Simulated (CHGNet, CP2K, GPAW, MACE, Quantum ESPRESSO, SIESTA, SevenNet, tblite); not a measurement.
# Forces in random cubic perovskite-type alloy of BaTiO3 and PbTiO3 (40 atoms), program by program

One geometry of random cubic perovskite-type alloy of BaTiO3 and PbTiO3 (40 atoms) is solved by several programs and methods. How far do their forces lie from a plane-wave PBE run?

Results are calculated, not measured.

## 1. The cell

The cell holds 40 atoms (2 Pb, 8 Ti, 24 O and 6 Ba), with edges of 7.99, 7.99 and 7.99 Å. Recipe: cubic perovskite-type BaTiO3, 2 x 2 x 2 conventional cells, 2 of 8 Ba sites given to Pb at random (x = 0.250), lattice by Vegard's rule (cell 3.993, 3.993, 3.993, 90, 90, 90); not relaxed, displaced by a Gaussian of 0.02 Å. Then every atom was moved at random, 0.05 Å r.m.s. a Cartesian component. The density is 6.54 g/cm³.

## 2. The reference input

Quantum ESPRESSO 7.5: Kohn-Sham DFT, PBE, SSSP efficiency 1.3.0 pseudopotentials, plane waves. Its input, pw.in:

```
&control
  calculation = 'scf'
  pseudo_dir = './pseudo'
  outdir = './tmp'
  disk_io = 'none'
  tprnfor = .true.
  tstress = .true.
/
&system
  ibrav = 0
  nat = 40
  ntyp = 4
  ecutwfc = 60
  ecutrho = 480
  nosym = .true.
  occupations = 'smearing'
  smearing = 'fd'
  degauss = 0.003675
/
&electrons
  conv_thr = 2.0e-07
  electron_maxstep = 100
  mixing_beta = 0.4
  mixing_mode = 'plain'
  diagonalization = 'david'
/
ATOMIC_SPECIES
Pb 207.200 Pb.upf
Ti 47.867 Ti.upf
O 15.999 O.upf
Ba 137.327 Ba.upf
CELL_PARAMETERS angstrom
7.98500 0.00000 0.00000
0.00000 7.98500 0.00000
0.00000 0.00000 7.98500
ATOMIC_POSITIONS crystal
Pb 0.99199 0.00141 0.00052
Ti 0.25857 0.24873 0.24745
O 0.25861 0.24031 0.00200
O 0.99534 0.24578 0.24627
[... 34 atom lines left out ...]
O 0.49104 0.76175 0.74390
O 0.76138 0.48962 0.76031
K_POINTS gamma
```

```console
$ OMP_NUM_THREADS=1 mpirun -np 4 pw.x -in pw.in > output.txt
```

Elapsed: 99 s, on 4 MPI ranks of Arm Neoverse V2, shared host; peak memory 1.7 GiB; 6.6 min of CPU time.

It converged with an r.m.s. force component of 0.90 eV/Å and a pressure of 5.5 GPa.

Its highest filled and lowest empty levels lie 1.12 eV apart on its k-points.

## 3. The other programs

- CHGNet: machine-learned potential, published weights.
- CP2K 2026.2: Gaussian basis with GTH pseudopotentials and a plane-wave density; labels give functional, basis (MOLOPT sets; SR short-range, UZH the newer set with its own potentials), grid cutoff/relative cutoff and solver (OT: orbital transformation; TRS4, TC2, SIGN: linear-scaling purification with its sparsity filter), or its built-in tight binding.
- GPAW 26.7.0: PAW with atomic orbitals (LCAO), plane waves or a real-space grid of spacing h.
- MACE: machine-learned potential, published weights.
- Quantum ESPRESSO 7.5: plane waves; labels (QE) give functional, pseudopotential set and cutoffs of waves/density.
- SIESTA 5.4.2: numerical atomic orbitals, whose automatically made sets are far from complete, with PseudoDojo norm-conserving potentials that we converted to its format (checked against plane waves on the same files for H, C, O, Si, Ge and Ca alone); labels give functional, basis size, energy shift and mesh cutoff.
- SevenNet: machine-learned potential, published weights.

All use the same cell and atoms, and the electronic-structure runs the same k-mesh.

## 4. Side by side

Differences are against the reference: forces as r.m.s. over components, share as that over the reference's r.m.s. force, slope as the fitted ratio of a run's forces to the reference's.

```csv
run,"Δ force, r.m.s. (meV/Å)",share (%),slope,Δ pressure (GPa),Δ gap (eV),cores,CPU time,memory (GiB)
reference,-,-,-,-,-,4,6.6 min,1.7
CHGNet r2SCAN potential,462,51.3,0.615,-4.48,-,1,-,-
"CP2K PBE, DZVP-MOLOPT-SR, 800/50 Ry, OT DIIS",52.8,5.87,1.046,1.50,-0.0924,4,-,-
"CP2K PBE, DZVP-UZH, 800/50 Ry, diagonalisation",44.4,4.93,1.035,2.43,-0.0636,4,-,-
"CP2K PBE, SZV-MOLOPT-SR, 800/50 Ry, OT DIIS (coarse)",497,55.2,1.289,9.41,-0.542,2,-,-
"GPAW PBE, LCAO dzp, h 0.18 Å",70.4,7.82,1.040,-,-0.0913,1,-,-
"GPAW PBE, LCAO dzp, h 0.18 Å, other mixer settings",70.6,7.83,1.040,-,-0.089,1,-,-
"GPAW PBE, grid h 0.2 Å",42.2,4.68,1.010,-,0.0174,1,-,-
"GPAW RPBE, LCAO dzp, h 0.18 Å",86.9,9.65,1.048,-,-0.0742,1,-,-
MACE MP-0b2 small potential,440,48.9,0.857,0.0756,-,1,-,-
"QE PBE, gbrv-1.5, 40/200 Ry",13.2,1.46,1.004,0.702,0.0072,1,1.8 min,0.68
"QE PBE, sssp-1.3.0-efficiency, 60/480 Ry, rmm-davidson",0.644,0.072,1.000,0.0067,-1.0e-4,2,8.5 min,1.5
"SIESTA PBE, DZP, shift 0.002 Ry, mesh 500 Ry",112,12.4,1.090,2.82,-0.149,2,-,-
"SIESTA PBE, DZP, shift 0.01 Ry, mesh 500 Ry",136,15.1,1.094,0.488,-0.159,2,-,-
"SIESTA PBE, TZP, shift 0.01 Ry, mesh 500 Ry",139,15.5,1.077,-0.339,-0.153,2,-,-
SevenNet l3i5 potential,411,45.6,0.861,-0.0251,-,1,-,-
```

Rows marked coarse were listed beforehand as settings not expected to be converged; some can still land near the reference.

Runs without a result: tblite GFN1-xTB (ended with an error or stopped unconverged); CP2K GFN1-xTB, OT DIIS (not converged); CP2K PBE, DZVP-MOLOPT-SR, 800/50 Ry, TRS4 filter 1e-05, SCF 1e-06 (not converged); CP2K PBE, DZVP-MOLOPT-SR, 800/50 Ry, TRS4 filter 1e-06, SCF 1e-06 (not converged); CP2K PBE, DZVP-MOLOPT-SR, 800/50 Ry, TRS4 filter 1e-07, SCF 1e-07 (not converged); GPAW PBE, LCAO sz(dzp), h 0.18 Å (cut off at its time limit).

CPU time is summed over cores on shared hosts, so it is rough.

## 5. What came out

Forces lie from 0.072 % (QE PBE, sssp-1.3.0-efficiency, 60/480 Ry, rmm-davidson) to 55 % (CP2K PBE, SZV-MOLOPT-SR, 800/50 Ry, OT DIIS, coarse) of the reference's r.m.s. force of 0.90 eV/Å away from it. Other PBE runs on plane waves or a grid: GPAW PBE, grid h 0.2 Å 4.7 %, QE PBE, gbrv-1.5, 40/200 Ry 1.5 % and QE PBE, sssp-1.3.0-efficiency, 60/480 Ry, rmm-davidson 0.072 % of the r.m.s. force; the reference has errors of its own, so differences under a few per cent don't tell which side is nearer the exact PBE result. With the reference's own potentials and cutoffs, another solver or threshold moves forces by 0.072 % (QE PBE, sssp-1.3.0-efficiency, 60/480 Ry, rmm-davidson). The PBE runs in local orbitals, coarse settings apart, differ by 4.9 % (CP2K PBE, DZVP-UZH, 800/50 Ry, diagonalisation) to 15 % (SIESTA PBE, TZP, shift 0.01 Ry, mesh 500 Ry); basis, grid and potentials can all enter.

Machine-learned potentials differ by 46 % (SevenNet l3i5 potential) to 51 % (CHGNet r2SCAN potential); they were trained on other programs' data, some at another functional. The reference samples few k-points for this cell, and its sampling error, which other DFT runs on the same mesh share, can be part of so large a difference. Rows with another functional or a dispersion term differ by 9.6 % (GPAW RPBE, LCAO dzp, h 0.18 Å), which mixes the change of model with differences of basis and potentials. Runs with settings chosen to be coarse differ by 55 % (CP2K PBE, SZV-MOLOPT-SR, 800/50 Ry, OT DIIS), their programs' other errors included. Pressures at PBE, coarse settings apart, lie -0.34 to +2.82 GPa from the reference's. Gaps at PBE, coarse settings apart, lie -0.16 to +0.02 eV from the reference's, on k-points that hold the band edges only if these fold onto them.

Caveats: The potentials hold different valence shells: 328 electrons in the reference, 308 in CP2K with SZV-MOLOPT-SR; this bears on differences. The reference's pressure holds the uncorrected Pulay stress of its 60 Ry basis, so small pressure differences may be the reference's own error. Machine-learned potentials mimic data converged in k, so the reference's own k-point error enters their differences. The host structure and its lattice constant were typed by rule, without a check against the phase diagram. The electronic-structure runs sample only Γ, in a cell whose shortest periodic width is 8 Å. Spin–orbit coupling is left out, which matters for the levels of the heavy elements. The reference's pressure of 5.5 GPa reflects the volume that the recipe set, positions that aren't this level's minimum and the coarse k-sampling. The reference has no spin polarisation, so local moments can't form. Where levels are smeared, the DFT runs use Fermi–Dirac occupations at 580 K (0.05 eV), and energies are free energies. The atoms were displaced at random, and shares hang on the size of the forces that this gives. The reference's cutoffs and mesh weren't converged further here.

[Logs are printed without paths, hosts, clocks, repeated set-up lines and the standing remarks that a program may print on its own settings, such as how far it seeks lower states.]

[Hosts, paths, dates, database ids (printed as entryN), source tags and the programs' standing remarks are cut or masked in the printed files.]

[Cells were taken only where this reference lay near another plane-wave run.]
